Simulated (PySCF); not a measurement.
Gas-phase reaction: (CH3)2SiH2 + C4H8 (trans-2-butene) + SiH2 → 2 (CH3)3Si

Energies from PySCF, thermal terms from the rigid-rotor harmonic-oscillator model, ideal gas at 1 bar. † marks an energy on the PBE0/def2-TZVP geometry and frequencies; other levels use their own. MP2 freezes the core. 6-31G* has spherical d functions here. Open shells (unrestricted): (CH3)3Si (multiplicity 2); the rest are closed-shell singlets. B3LYP is the form with VWN-RPA correlation. (CH3)3Si: computed as isolated molecules; such fragments, hydroxides, amides, oligomers or adducts are transient or little studied in the gas. MP2 isn't extrapolated to the basis-set limit; its ΔH°(298 K) is -110.8 kJ in def2-SVP and -141.4 kJ in def2-TZVPP. The harmonic model lacks anharmonicity and excited electronic states, which grow with temperature; levels with a mode under 35 cm⁻¹ are left out. Internal rotation in (CH3)2SiH2, C4H8 (trans-2-butene), (CH3)3Si is treated as a harmonic vibration of one conformer, which makes the entropy rough.

```csv
level,"ΔE electronic, kJ","ΔH°(298 K), kJ","ΔS°(298 K), J/K","ΔG°(2500 K), kJ"
B3LYP/def2-TZVP†,-124,-100,-122,161
HF/6-31G*,-148,-124,-125,147
M06-2X/def2-TZVP†,-159,-135,-122,126
MP2/def2-SVP†,-135,-111,-122,150
PBE/def2-SVP,-146,-122,-119,132
PBE/def2-TZVP†,-164,-140,-122,121
PBE0/def2-QZVP†,-179,-155,-122,106
r2SCAN/def2-TZVP†,-198,-174,-122,87
ωB97M-V/def2-TZVP†,-130,-106,-122,155
ωB97X-V/def2-TZVP†,-147,-123,-122,138
```
ΔH° is lowest at r2SCAN/def2-TZVP† and highest at B3LYP/def2-TZVP†. No reference value is set beside these.
